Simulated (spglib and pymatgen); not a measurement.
## Ba₄Mn₃O₁₀: one structure

Space group Cmce (No. 64); a = 5.7110 Å, b = 13.2064 Å, c = 12.8013 Å, α = β = γ = 90.00°

```json
[
 {"atom": "Ba", "site": "8f", "symmetry": "m..", "x": "0.0000", "y": "0.2561", "z": "0.3891"},
 {"atom": "Ba", "site": "8f", "symmetry": "m..", "x": "0.0000", "y": "0.4621", "z": "0.1414"},
 {"atom": "Mn", "site": "8f", "symmetry": "m..", "x": "0.0000", "y": "0.1248", "z": "0.1529"},
 {"atom": "Mn", "site": "4a", "symmetry": "2/m..", "x": "0.0000", "y": "0.0000", "z": "0.0000"},
 {"atom": "O", "site": "8e", "symmetry": ".2.", "x": "0.2500", "y": "0.1148", "z": "0.2500"},
 {"atom": "O", "site": "16g", "symmetry": "1", "x": "0.2184", "y": "0.1025", "z": "0.0382"},
 {"atom": "O", "site": "8f", "symmetry": "m..", "x": "0.0000", "y": "0.2608", "z": "0.1478"},
 {"atom": "O", "site": "8f", "symmetry": "m..", "x": "0.0000", "y": "0.4666", "z": "0.3560"}
]
```

Q: List the spots of the zero-order Laue zone for the beam along [010].

A: one of each Friedel pair, out to 0.62 1/Å (kinematic intensities, thin crystal, no double diffraction; above 0.5 % of the strongest):

```
hkl     g (1/Å)  d (Å)  I (%)
------  -------  -----  -----
004       0.312  3.200     64
200       0.350  2.855    100
006       0.469  2.134    7.7
204       0.469  2.131     69
2 0 -4    0.469  2.131     69
206       0.585  1.709    9.2
2 0 -6    0.585  1.709    9.2
008       0.625  1.600     21
```

Coordinates from mp-18791 of the Materials Project (computed, not measured). Worked out with spglib and pymatgen to 0.01 Å.
